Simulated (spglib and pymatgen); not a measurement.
```cif
data_Fe4Ge8Nd4
_chemical_formula_sum 'Nd4 Fe4 Ge8'
_space_group_name_H-M_alt 'Cmcm'
_space_group_IT_number 63
_space_group_name_Hall '-C 2c 2'
_cell_length_a 4.34353
_cell_length_b 16.32022
_cell_length_c 4.35676
_cell_angle_alpha 90.000
_cell_angle_beta 90.000
_cell_angle_gamma 90.000
loop_
_atom_site_label
_atom_site_type_symbol
_atom_site_symmetry_multiplicity
_atom_site_Wyckoff_symbol
_atom_site_fract_x
_atom_site_fract_y
_atom_site_fract_z
_atom_site_occupancy
Nd1 Nd 4 c 0.00000 0.10531 0.25000 1
Fe1 Fe 4 c 0.00000 0.31099 0.25000 1
Ge1 Ge 4 c 0.00000 0.45346 0.25000 1
Ge2 Ge 4 c 0.00000 0.74935 0.25000 1
```

### Question
How many optical modes are there at Γ, of which symmetry, and which show in IR and Raman spectra?

### Answer
Point group mmm, 8 atoms in the primitive cell, 24 modes. Γ = 4Ag + 4B1g + 4B3g + 4B1u + 4B2u + 4B3u. Acoustic: B1u + B2u + B3u. IR active: 3B1u + 3B2u + 3B3u. Raman active: 4Ag + 4B1g + 4B3g. Silent: none. (Labels as in phonopy's character tables, standard setting.)

Structure: Materials Project mp-1078997, relaxed with DFT. Worked out with spglib and pymatgen to 0.01 Å.
